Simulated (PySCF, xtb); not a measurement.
ZrOBr, SMILES [Br][Zr]=[O] (connectivity only; charge and spin as stated), neutral, multiplicity 2.

Harmonic wavenumbers (cm⁻¹) from xtb with GFN2-xTB at its own minimum, in rising order: 125, 287, 826.

Task: What does PBE0-D3(BJ)/def2-TZVP run with PySCF give at its own minimum? (The exact figures need the calculation; the answer reports its results.)

Result: 154, 283, 990. Paired by order, the mean absolute difference is 66 cm⁻¹ and the zero-point energies are 1.8 and 2.0 kcal/mol.
